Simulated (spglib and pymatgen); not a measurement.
Simulated powder pattern, Co Kα, λ = 1.79026 Å (kinematic, ideal powder, no thermal factors, no anomalous dispersion; the 14 strongest lines at most, above 1 %, up to 2θ = 90°):

| 2θ (°) | I/Imax (%) |
|---|---|
| 20.17 | 88 |
| 25.14 | 80 |
| 26.86 | 95 |
| 28.06 | 100 |
| 30.51 | 33 |
| 32.25 | 61 |
| 36.36 | 55 |
| 39.16 | 39 |
| 42.45 | 45 |
| 43.33 | 37 |
| 49.38 | 30 |
| 49.44 | 31 |
| 51.61 | 38 |
| 60.26 | 24 |

Task: To which candidate does the pattern belong?
(A) PbSO4, Pnma (No. 62), a = 12.8909 Å, b = 5.3415 Å, c = 5.5672 Å, α = β = γ = 90.00°
(B) ZrPbO3, Pba2 (No. 32), a = 6.0423 Å, b = 11.9561 Å, c = 8.3861 Å, α = β = γ = 90.00°
(C) SnSO4, Pnma (No. 62), a = 8.8757 Å, b = 5.3579 Å, c = 7.1782 Å, α = β = γ = 90.00°
(D) CuSO4, Pnma (No. 62), a = 8.3848 Å, b = 6.6167 Å, c = 4.8516 Å, α = β = γ = 90.00°

Result: A, PbSO4, Pnma (No. 62), a = 12.8909 Å, b = 5.3415 Å, c = 5.5672 Å, α = β = γ = 90.00°

Other candidates: ZrPbO3, DFT-relaxed, Materials Project mp-647557; SnSO4, DFT-relaxed, Materials Project mp-542967; CuSO4, DFT-relaxed, Materials Project mp-20525.

The structure is the DFT-relaxed one (GGA, GGA+U or r2SCAN) of Materials Project entry mp-623984. By spglib and pymatgen, symprec 0.01 Å.
